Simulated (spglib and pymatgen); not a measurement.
Ho₂(Al₃Ir)₃: orthorhombic, a = 12.9414 Å, b = 7.5546 Å, c = 9.4100 Å, α = 90.00°, β = 90.00°, γ = 90.00°.

Compute d for (3 2 -1) and (-2 3 -1) and their interplanar angle.

d(3 2 -1) = 2.720 Å, d(-2 3 -1) = 2.277 Å, angle between normals 60.0°; both lie in the zone [1 5 13].

Give the spacings of the planes (311) and (3 -1 -1) and the angle between them.

d(311) = 3.480 Å, d(3 -1 -1) = 3.480 Å, angle between normals 72.4°; both lie in the zone [0 1 -1].

Give the spacings of the planes (0 2 -1) and (1 -1 2) and the angle between them.

d(0 2 -1) = 3.505 Å, d(1 -1 2) = 3.816 Å, angle between normals 140.4°; both lie in the zone [3 -1 -2].

Structure: Materials Project mp-1212357, relaxed with DFT. Analysis: spglib and pymatgen, 0.01 Å.
